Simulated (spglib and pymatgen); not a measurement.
# K2CoS2: one structure

Space group Ibam (No. 72); a = 6.817 Å, b = 12.703 Å, c = 5.941 Å, α = β = γ = 90.00°

```
atom  site  symmetry       x       y       z
----  ----  --------  ------  ------  ------
K       8j       ..m  0.1667  0.3537  0.0000
Co      4a       222  0.0000  0.0000  0.2500
S       8j       ..m  0.1814  0.0989  0.0000
```

List the spots of the zero-order Laue zone for the beam along [112].

one of each Friedel pair, out to 0.81 1/Å (kinematic intensities, thin crystal, no double diffraction; above 0.5 % of the strongest):

```csv
hkl,g (1/Å),d (Å),I (%)
1 -1 0,0.166,6.006,19
2 -2 0,0.333,3.003,9.1
1 3 -2,0.437,2.290,1.1
0 4 -2,0.461,2.169,100
2 2 -2,0.474,2.112,8.0
1 -5 2,0.538,1.858,13
3 1 -2,0.560,1.787,6.4
2 -6 2,0.650,1.538,2.5
4 -4 0,0.666,1.502,13
4 0 -2,0.677,1.478,14
3 -7 2,0.781,1.280,2.8
5 -1 -2,0.811,1.233,0.8
```

Structure: Materials Project mp-5131, relaxed with DFT. Worked out with spglib and pymatgen to 0.01 Å.
